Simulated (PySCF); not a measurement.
Gas-phase reaction: BH2Cl + BCl3 = 2 BH + 2 Cl2

Energies from PySCF (xtb for GFN2), thermal terms from the rigid-rotor harmonic-oscillator model, ideal gas at 1 bar. † marks an energy on the PBE0/def2-TZVP geometry and frequencies; other levels use their own. MP2 freezes the core. 6-31G* has spherical d functions here. All species are closed-shell singlets. B3LYP is the form with VWN-RPA correlation. BH2Cl: computed as isolated molecules; such fragments, hydroxides, amides, oligomers or adducts are transient or little studied in the gas. MP2 isn't extrapolated to the basis-set limit; its ΔH°(298 K) is 1539.3 kJ in def2-SVP and 1459.3 kJ in def2-TZVPP. The harmonic model lacks anharmonicity and excited electronic states, which grow with temperature; levels with a mode under 35 cm⁻¹ are left out.

```tsv
level	ΔE electronic, kJ	ΔH°(298 K), kJ	ΔS°(298 K), J/K	ΔG°(1400 K), kJ
B3LYP/def2-TZVP†	1404	1374	265	996
GFN2-xTB	1337	1316	260	950
HF/6-31G*	1427	1396	267	1014
MP2/def2-SVP†	1569	1539	265	1161
PBE/def2-TZVP†	1443	1414	265	1036
ωB97X-V/def2-TZVP†	1437	1408	265	1030
```
ΔH° is lowest at GFN2-xTB and highest at MP2/def2-SVP†. No reference value is set beside these.
